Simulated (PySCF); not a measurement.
Gas-phase reaction: 2 LiH ⇌ 2 Li + H2

Computed with PySCF and rigid-rotor harmonic-oscillator thermochemistry at 1 bar. 'Table' is the NASA 1993 thermochemical table (part measured, part estimated). † marks an energy on the PBE0/def2-TZVP geometry and frequencies; other levels use their own. 6-31G* has spherical d functions here. Open shells (unrestricted): Li (multiplicity 2); the rest are closed-shell singlets. B3LYP is the form with VWN-RPA correlation. The harmonic model lacks anharmonicity and excited electronic states, which grow with temperature; levels with a mode under 35 cm⁻¹ are left out. The table's entry may be an old estimate for LiH (not checked at source).

```tsv
level	ΔH°(298 K), kJ	minus table	ΔG°(1000 K), kJ
table	37.4	-	-32.8
B3LYP/6-31G*	30.6	-6.8	-39.6
M06-2X/def2-TZVP†	30.3	-7.1	-40.5
PBE/def2-TZVP†	15.4	-22.0	-55.3
PBE0/def2-SVP†	26.8	-10.6	-44.0
PBE0/def2-TZVP	10.1	-27.3	-60.7
r2SCAN/def2-TZVP†	19.6	-17.8	-51.1
```
